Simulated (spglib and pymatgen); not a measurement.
Space group Pnma (No. 62); a = 5.467 Å, b = 7.272 Å, c = 5.051 Å, α = 90.00°, β = 90.00°, γ = 90.00°

```tsv
atom	site	symmetry	x	y	z
Lu	4c	.m.	0.0815	0.2500	0.5235
Ni	4a	-1	0.0000	0.0000	0.0000
O	4c	.m.	0.4629	0.2500	0.3853
O	8d	1	0.1913	0.5562	0.3102
```

Q: Decompose the zone-centre vibrations into irreducible representations and say which are IR or Raman active.

A: Point group mmm, 20 atoms in the primitive cell, 60 modes. Γ = 7Ag + 5B1g + 7B2g + 5B3g + 8Au + 10B1u + 8B2u + 10B3u. Acoustic: B1u + B2u + B3u. IR active: 9B1u + 7B2u + 9B3u. Raman active: 7Ag + 5B1g + 7B2g + 5B3g. Silent: 8Au. (Labels as in phonopy's character tables, standard setting.)

The structure is the DFT-relaxed one (GGA, GGA+U or r2SCAN) of Materials Project entry mp-19327. Worked out with spglib and pymatgen to 0.01 Å.
